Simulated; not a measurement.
AlP (wurtzite, the less common polytype), cut as (10-10) film, 6 layers, bare, biaxial strain -1.5 %. Cell contents Al12P12; atoms relaxed. k-points: Γ-centred 7×4×1 mesh; occupations: Fermi-Dirac, 0.020 eV; spin polarisation not allowed. No spin-orbit coupling.

 The relaxation kept the symmetry of its start, so a lower minimum of less symmetry isn't excluded. The in-plane lattice is held at the strain named. The smallest surface cell admits no reconstruction.

**Question.** Predict the electronic structure (gap or metallic character, levels against vacuum) and energy from PBE.

**Answer.** 
- electronic character: not metallic
- Kohn-Sham band gap: 1.72 eV
- character of the gap on the mesh and a band path of the cell's zone: indirect
- k-point of the valence-band top (reciprocal lattice units): (0.000, 0.000, 0.000)
- k-point of the conduction-band bottom (reciprocal lattice units): (0.500, 0.000, 0.000)
- depth of the highest filled level under the vacuum level: 5.58 eV
- depth of the lowest empty level under the vacuum level: 3.86 eV
- weight of the highest filled level on the outer atoms: 0.19
- weight of the lowest empty level on the outer atoms: 0.42
- hole mass of the top band at the zone centre: 0.21 mₑ along the first reciprocal vector, 1.4 mₑ along the second reciprocal vector
- excess energy per atom over the reference cells Al2P2: 0.104 eV/atom
- excess energy per area of one face: 0.83 J/m²
- change of bonding against the cut: none
- number of neighbours within 2.838 Å: 3 for 4 atoms, 4 for 20 atoms
- mean Al-P distance (least to greatest): 2.368 Å (2.256 to 2.428)
